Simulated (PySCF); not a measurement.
Gas-phase reaction: 2 AlCl3.NH3 ⇌ 2 AlCl + H2 + 4 HCl + 2 N

Energies from PySCF (xtb for GFN2), thermal terms from the rigid-rotor harmonic-oscillator model, ideal gas at 1 bar. † marks an energy on the PBE0/def2-TZVP geometry and frequencies; other levels use their own. Open shells (unrestricted): N (multiplicity 4); the rest are closed-shell singlets. GFN2 has no spin-polarisation term. Adducts (AlCl3.NH3) have no counterpoise correction, and HF, PBE, BLYP, B3LYP and PBE0 lack dispersion. The harmonic model lacks anharmonicity and excited electronic states, which grow with temperature; levels with a mode under 35 cm⁻¹ are left out. Soft modes under 120 cm⁻¹ make the harmonic entropy rough for AlCl3.NH3.

```
level               ΔE electronic, kJ  ΔH°(298 K), kJ  ΔS°(298 K), J/K  ΔG°(1800 K), kJ
------------------  -----------------  --------------  ---------------  ---------------
GFN2-xTB                         2937            2837              869             1294
HF/def2-TZVP†                    1610            1509              896              -97
PBE/def2-SVP                     2229            2133              898              530
r2SCAN/def2-TZVP†                2186            2085              896              479
ωB97M-V/def2-TZVP†               2153            2052              896              446
```
ΔH° is lowest at HF/def2-TZVP† and highest at GFN2-xTB. No reference value is set beside these.
